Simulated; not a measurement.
System: C$_{2}$HO$_{2}$, net charge 0, doublet state. It need not be the lowest isomer of its formula. 
Structure (B3LYP-D3(BJ)/def2-TZVP minimum search):
```
C
O 1 1.2508
C 1 1.3885 2 119.55
O 3 1.1520 2 148.82 1 180.00
H 1 1.0969 2 125.21 3 180.00
```
Charge 0, spin multiplicity 2.

Basis-set convergence of Hartree-Fock and MP2 correlation energies (hartree) with the program. Valence correlation only, unless marked. UHF or UKS for open shells. No spin-orbit coupling. No relativistic terms.

| basis | functions | E(HF) | E(corr, MP2) |
|---|---|---|---|
| cc-pVDZ | - | -225.99317 | -0.58062 |
| cc-pVTZ | 134 | ? | ? |

Q: What belongs in the gaps?

A: 
- cc-pVTZ, E(HF): -226.05835
- cc-pVTZ, E(corr, MP2): -0.72856
